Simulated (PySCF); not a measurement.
Computed with PBE-D3(BJ)/def2-TZVP // B3LYP-D3(BJ)/def2-TZVP in PySCF. Isolated molecules, 0 K electronic values unless said otherwise. One relaxed conformer stands for a flexible species; it need not be the lowest. 

Reference species (SMILES): `F[CH]F` (neutral, multiplicity 2).

highest occupied spin orbital: -5.17 eV

Changed species: `B[C](F)F` (H–B–C–F torsion 180°) (radical fragment; the reference has radical fragment).

Give the shifts of the highest occupied spin orbital.

the highest occupied spin orbital decreases by 0.86 eV, to -6.03 eV.
